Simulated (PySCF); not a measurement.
Gas-phase reaction: InH3 + 2 F2 = InF + 3 HF

Computed with PySCF (xtb for GFN2) and rigid-rotor harmonic-oscillator thermochemistry at 1 bar. † marks an energy on the PBE0/def2-TZVP geometry and frequencies; other levels use their own. MP2 freezes the core. All species are closed-shell singlets. In: scalar-relativistic def2 core potential, no spin-orbit coupling. InH3: computed as isolated molecules; such fragments, hydroxides, amides, oligomers or adducts are transient or little studied in the gas. MP2 isn't extrapolated to the basis-set limit.

```tsv
level	ΔH°(298 K), kJ
GFN2-xTB	-1015
MP2/def2-SVP†	___
PBE/def2-SVP	___
PBE/def2-TZVP†	-1146
PBE0/def2-SVP†	-1129
```

**Question.** Some entries are withheld; supply them.

**Answer.** 
- MP2/def2-SVP†, ΔH°(298 K), kJ: -1207
- PBE/def2-SVP, ΔH°(298 K), kJ: -1065
